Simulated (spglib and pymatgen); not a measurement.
Space group I4/mmm (No. 139); a = 4.342 Å, b = 4.342 Å, c = 10.088 Å, α = 90.00°, β = 90.00°, γ = 90.00°

| atom | site | symmetry | x | y | z |
|---|---|---|---|---|---|
| Yb | 2a | 4/mmm | 0.0000 | 0.0000 | 0.0000 |
| Ge | 4e | 4mm | 0.0000 | 0.0000 | 0.3765 |
| Pd | 4d | -4m2 | 0.0000 | 0.5000 | 0.2500 |

Problem. What layers does a cut along (110) meet, and what is the surface unit cell?

Solution. Surface mesh 5.905 Å × 5.905 Å, angle 117.3°, area 30.97 Å². The stacking repeats (up to a lateral shift) every 3.070 Å. Layers (atoms within 0.1 Å grouped), per mesh:

```json
[
 {"layer": "1", "height (Å)": "0.00", "atoms": "Pd2", "gap to next (Å)": "1.54"},
 {"layer": "2", "height (Å)": "1.54", "atoms": "Ge2 Yb", "gap to next (Å)": "1.54"}
]
```

The structure is the DFT-relaxed one (GGA, GGA+U or r2SCAN) of Materials Project entry mp-3296. Analysis: spglib and pymatgen, 0.01 Å.
